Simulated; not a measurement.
DFT, PBE, plane waves, the program's default PAW files: C, long cell, atoms displaced (from the phase in space group 12, mp-632329) (C14), 14 atoms. Basis and mesh were picked for this test and aren't claimed converged.

```yaml
cell: 2.46, 2.46, 26.17 Å; 93.5, 93.5, 60.3°
distance_to_the_nearest_atom: 1.35 to 1.41 Å
task: single point
k mesh: 8×8×1
hamiltonian.xc: pbe
kind_of_files: paw
scf.occupations.method: fermi_dirac
scf.occupations.width: 0.05 eV
output.forces: true
binding of workers (--pin): off
k-point pools (--kpoint-pools): 1
memory maximum (--max-ram): 8GiB
accuracy: medium (default)
basis.precision: auto (default)
basis.xc_grid: 2 (default)
scf.eigensolver.kind: auto (default)
scf.mixing.algorithm: auto (default)
scf.mixing.preconditioner: auto (default)
scf.convergence.dr2_threshold: 1.37674e-07 (default)
scf.lower_state_search: light (default)
k-points after symmetry: 34
bands_at_the_start: 42
electrons: 56
plane waves at Γ: 2597
cutoff (eV): 420
FFT grid: 18×18×180
symmetry_operations: 1
```

One run each. The counts of a restarted run leave out the earlier run.

All on 4 threads. Base settings, kept where nothing else is said: earlier_run = none (default) (scf.initial_density.chi_scale, scf.initial_density.normalization, checkpoint.read, checkpoint.density_extrapolation, kpoints.initial_grid not set). The settings tried:
- checkpoint.read = first.ck, earlier_run = first_atom_moved_ang=0.1 orbitals_saved=false, checkpoint.density_extrapolation = none
- checkpoint.read = first.ck, earlier_run = first_atom_moved_ang=0.3 orbitals_saved=false
- checkpoint.read = first.ck, earlier_run = first_atom_moved_ang=0 orbitals_saved=true scf.convergence.dr2_threshold=0.001
- checkpoint.read = first.ck, earlier_run = first_atom_moved_ang=0.1 orbitals_saved=false, checkpoint.density_extrapolation = follow_atoms
- checkpoint.read = first.ck, earlier_run = first_atom_moved_ang=0 orbitals_saved=false scf.convergence.dr2_threshold=0.001
- checkpoint.read = first.ck, earlier_run = first_atom_moved_ang=0.1 orbitals_saved=false
- scf.initial_density.chi_scale = 0.1
- kpoints.initial_grid = auto
- checkpoint.read = first.ck, earlier_run = first_atom_moved_ang=0 orbitals_saved=false kpoints.mp_grid.grid=4×4×1
- checkpoint.read = first.ck, earlier_run = first_atom_moved_ang=0.03 orbitals_saved=true, checkpoint.density_extrapolation = none
- checkpoint.read = first.ck, earlier_run = first_atom_moved_ang=0 orbitals_saved=false hamiltonian.xc=lda
- scf.initial_density.chi_scale = 0, scf.initial_density.normalization = cell
- the base settings
- checkpoint.read = first.ck, earlier_run = first_atom_moved_ang=0.03 orbitals_saved=false

### Question
Which settings need the fewest SCF iterations (all cycles of the run, searches included), which the most, and do any fail to converge?

### Answer
Fewest SCF iterations (all cycles of the run, searches included): checkpoint.read = first.ck, earlier_run = first_atom_moved_ang=0 orbitals_saved=false scf.convergence.dr2_threshold=0.001 (2); checkpoint.read = first.ck, earlier_run = first_atom_moved_ang=0 orbitals_saved=true scf.convergence.dr2_threshold=0.001 (2). Most among those that reach the base run's result: checkpoint.read = first.ck, earlier_run = first_atom_moved_ang=0.1 orbitals_saved=false, checkpoint.density_extrapolation = none (15); kpoints.initial_grid = auto (12); checkpoint.read = first.ck, earlier_run = first_atom_moved_ang=0.03 orbitals_saved=true, checkpoint.density_extrapolation = none (12). All converged.

```
setting                                                                                                                                   SCF iterations (all cycles of the run, searches included)  applications of H to a band        end
----------------------------------------------------------------------------------------------------------------------------------------  ---------------------------------------------------------  ---------------------------  ---------
checkpoint.read = first.ck, earlier_run = first_atom_moved_ang=0 orbitals_saved=false scf.convergence.dr2_threshold=0.001                                                                         2                        19409  converged
checkpoint.read = first.ck, earlier_run = first_atom_moved_ang=0 orbitals_saved=true scf.convergence.dr2_threshold=0.001                                                                          2                         9963  converged
checkpoint.read = first.ck, earlier_run = first_atom_moved_ang=0.03 orbitals_saved=false                                                                                                          6                        25241  converged
checkpoint.read = first.ck, earlier_run = first_atom_moved_ang=0 orbitals_saved=false hamiltonian.xc=lda                                                                                          6                        25427  converged
checkpoint.read = first.ck, earlier_run = first_atom_moved_ang=0 orbitals_saved=false kpoints.mp_grid.grid=4×4×1                                                                                  6                        25329  converged
the base settings                                                                                                                                                                                 7                        24035  converged
checkpoint.read = first.ck, earlier_run = first_atom_moved_ang=0.1 orbitals_saved=false                                                                                                           8                        28741  converged
checkpoint.read = first.ck, earlier_run = first_atom_moved_ang=0.3 orbitals_saved=false                                                                                                           8                        30680  converged
checkpoint.read = first.ck, earlier_run = first_atom_moved_ang=0.1 orbitals_saved=false, checkpoint.density_extrapolation = follow_atoms                                                          8                        28741  converged
scf.initial_density.chi_scale = 0.1                                                                                                                                                               9                        28217  converged
scf.initial_density.chi_scale = 0, scf.initial_density.normalization = cell                                                                                                                       9                        28217  converged
checkpoint.read = first.ck, earlier_run = first_atom_moved_ang=0.03 orbitals_saved=true, checkpoint.density_extrapolation = none                                                                 12                        35191  converged
kpoints.initial_grid = auto                                                                                                                                                                      12                        30859  converged
checkpoint.read = first.ck, earlier_run = first_atom_moved_ang=0.1 orbitals_saved=false, checkpoint.density_extrapolation = none                                                                 15                        42776  converged
```

Keys are those of the program.
